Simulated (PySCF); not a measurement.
Gas-phase reaction: 2 SiHF₂ + i-Si₄H₁₀ → 6 SiH₂ + 4 F

Computed with PySCF and rigid-rotor harmonic-oscillator thermochemistry at 1 bar. † marks an energy on the PBE0/def2-TZVP geometry and frequencies. MP2 and CCSD(T) freeze the core. Open shells (unrestricted): SiHF₂ (multiplicity 2), F (multiplicity 2, electronic degeneracy 6); the rest are closed-shell singlets. Spin-orbit splitting is ignored; it lowers the true energy and changes the entropy of F. B3LYP is the form with VWN-RPA correlation. SiHF₂: computed as isolated molecules; such fragments, hydroxides, amides, oligomers or adducts are transient or little studied in the gas. MP2 isn't extrapolated to the basis-set limit; its ΔH°(298 K) is 2902.7 kJ in def2-SVP and 3096.3 kJ in def2-TZVPP. CCSD(T) isn't extrapolated to the basis-set limit. The harmonic model lacks anharmonicity and excited electronic states, which grow with temperature; levels with a mode under 35 cm⁻¹ are left out. Internal rotation in i-Si₄H₁₀ is treated as a harmonic vibration of one conformer, which makes the entropy rough.

```json
[
 {"level": "B3LYP/def2-TZVP†", "ΔE electronic, kJ": "2936", "ΔH°(298 K), kJ": "2863", "ΔS°(298 K), J/K": "934", "ΔG°(1400 K), kJ": "1571"},
 {"level": "CCSD(T)/def2-SVP†", "ΔE electronic, kJ": "2750", "ΔH°(298 K), kJ": "2678", "ΔS°(298 K), J/K": "934", "ΔG°(1400 K), kJ": "1385"},
 {"level": "M06-2X/def2-TZVP†", "ΔE electronic, kJ": "3022", "ΔH°(298 K), kJ": "2949", "ΔS°(298 K), J/K": "934", "ΔG°(1400 K), kJ": "1657"},
 {"level": "MP2/def2-SVP†", "ΔE electronic, kJ": "2975", "ΔH°(298 K), kJ": "2903", "ΔS°(298 K), J/K": "934", "ΔG°(1400 K), kJ": "1610"},
 {"level": "PBE0/def2-SVP†", "ΔE electronic, kJ": "2973", "ΔH°(298 K), kJ": "2901", "ΔS°(298 K), J/K": "934", "ΔG°(1400 K), kJ": "1608"},
 {"level": "LDA/def2-TZVP†", "ΔE electronic, kJ": "3506", "ΔH°(298 K), kJ": "3434", "ΔS°(298 K), J/K": "934", "ΔG°(1400 K), kJ": "2141"}
]
```
ΔH° is lowest at CCSD(T)/def2-SVP† and highest at LDA/def2-TZVP†. No reference value is set beside these.
